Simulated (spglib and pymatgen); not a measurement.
The cell below is in an arbitrary setting: basis, origin, orientation and order of atoms are not standard.

```yaml
crystal:
  lattice:
    - [0.00000, 4.10245, 0.00000]
    - [0.00000, 0.00000, 4.10245]
    - [4.10245, -4.10245, 0.00000]
  atoms:
    - { symbol: C, position: [0.43385, 0.21004, 0.38201] }
    - { symbol: Lu, position: [0.43385, 0.71004, 0.88201] }
    - { symbol: Ru, position: [0.43385, 0.71004, 0.38201] }
    - { symbol: Ru, position: [0.93385, 0.21004, 0.38201] }
    - { symbol: Ru, position: [0.93385, 0.21004, 0.88201] }
```

**Question.** Reduce this cell to its standard setting and name the space group.

**Answer.** Cubic, point group m-3m, Pearson symbol cP5, anti-perovskite structure; the primitive cell holds 5 atoms. Sites, in one of the equivalent choices of origin:

Space group Pm-3m (No. 221); a = b = c = 4.102 Å, α = β = γ = 90.00°

```tsv
atom	site	symmetry	x	y	z
Lu	1b	m-3m	0.5000	0.5000	0.5000
Ru	3d	4/mm.m	0.0000	0.0000	0.5000
C	1a	m-3m	0.0000	0.0000	0.0000
```

The structure is the DFT-relaxed one (GGA, GGA+U or r2SCAN) of Materials Project entry mp-1207093. Analysis: spglib and pymatgen, 0.01 Å.
